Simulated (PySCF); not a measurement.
Gas-phase reaction: ZnBr₂ + 2 HF ⇌ ZnF₂ + 2 HBr

Method: PySCF energies plus ideal-gas RRHO corrections (1 bar). † marks an energy on the PBE0/def2-TZVP geometry and frequencies; other levels use their own. 6-31G* has spherical d functions here. All species are closed-shell singlets. B3LYP is the form with VWN-RPA correlation. Br, Zn: all electrons, no relativistic terms. The harmonic model lacks anharmonicity and excited electronic states, which grow with temperature; levels with a mode under 35 cm⁻¹ are left out. Soft modes under 120 cm⁻¹ make the harmonic entropy rough for ZnBr₂.

ΔH° and ΔS° at 298 K: B3LYP/6-31G* 45 kJ, 0 J/K; HF/6-31G* 111 kJ, 1 J/K; HF/def2-TZVP† 168 kJ, 3 J/K.

**Question.** With the heat capacities included, give log10 K (1 bar) at 1000, 1200, 1400, 1800, 2000 K from B3LYP/6-31G*, HF/6-31G*, HF/def2-TZVP†.

**Answer.** 
```csv
T (K),B3LYP/6-31G*,HF/6-31G*,HF/def2-TZVP†
1000,-2.5,-5.9,-8.7
1200,-2.1,-4.9,-7.3
1400,-1.8,-4.2,-6.2
1800,-1.4,-3.3,-4.8
2000,-1.3,-2.9,-4.3
```
